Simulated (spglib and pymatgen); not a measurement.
Space group I4/mmm (No. 139); a = b = 3.991 Å, c = 26.542 Å, α = β = γ = 90.00°

```json
[
 {"atom": "Nd", "site": "4e", "symmetry": "4mm", "x": "0.0000", "y": "0.0000", "z": "0.2952"},
 {"atom": "Nd", "site": "2a", "symmetry": "4/mmm", "x": "0.0000", "y": "0.0000", "z": "0.0000"},
 {"atom": "Cu", "site": "8g", "symmetry": "2mm.", "x": "0.0000", "y": "0.5000", "z": "0.0941"},
 {"atom": "P", "site": "4e", "symmetry": "4mm", "x": "0.0000", "y": "0.0000", "z": "0.4580"},
 {"atom": "P", "site": "4e", "symmetry": "4mm", "x": "0.0000", "y": "0.0000", "z": "0.1407"},
 {"atom": "O", "site": "4d", "symmetry": "-4m2", "x": "0.0000", "y": "0.5000", "z": "0.2500"}
]
```

Q: Describe the stacking of atomic layers parallel to (110) and the surface mesh of an ideal cut.

A: Surface mesh 5.644 Å × 13.567 Å, angle 102.0°, area 74.90 Å². The stacking repeats (up to a lateral shift) every 2.822 Å. Layers (atoms within 0.1 Å grouped), per mesh:

```tsv
layer	height (Å)	atoms	gap to next (Å)
1	0.00	Cu4 O2	1.41
2	1.41	Nd3 P4	1.41
```

The structure is the DFT-relaxed one (GGA, GGA+U or r2SCAN) of Materials Project entry mp-1209832. (spglib and pymatgen; tolerance 0.01 Å.)
